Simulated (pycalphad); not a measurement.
# Effect of Cu content in Al-Mg-Cu

CALPHAD calculation (pycalphad, COST 507 light-alloy database (1999)), 1 atm. The database dates from 1999; later assessments differ in places, in temperatures and in the compounds included. Amounts are mole fractions of atoms. Kinetics are ignored, which matters at the lower temperatures.

| alloy | liquidus (K) | first solid | solidus (K) | phases at 380 K |
|---|---|---|---|---|
| Al-1.75Mg-1.11Cu (at.%) | 919 | fcc | 844 | fcc 0.95, SPHASE 0.04, TAU 0.01 |
| Al-1.75Mg-1.48Cu (at.%) | 917 | fcc | 828 | fcc 0.94, SPHASE 0.06 |
| Al-1.75Mg-2.22Cu (at.%) | 912 | fcc | 804 | fcc 0.92, SPHASE 0.07, ALCU_THETA 0.02 |
| Al-1.75Mg-2.96Cu (at.%) | 908 | fcc | 795 | fcc 0.89, SPHASE 0.07, ALCU_THETA 0.04 |
| Al-1.75Mg-5.92Cu (at.%) | 891 | fcc | 792 | fcc 0.81, ALCU_THETA 0.13, SPHASE 0.07 |

Database names, with the compositions (at.%) that they take in these runs: ALCU_THETA: Al 67 Cu 32; SPHASE: Al 50 Mg 25 Cu 25; TAU: Al 49 Mg 39 Cu 11.
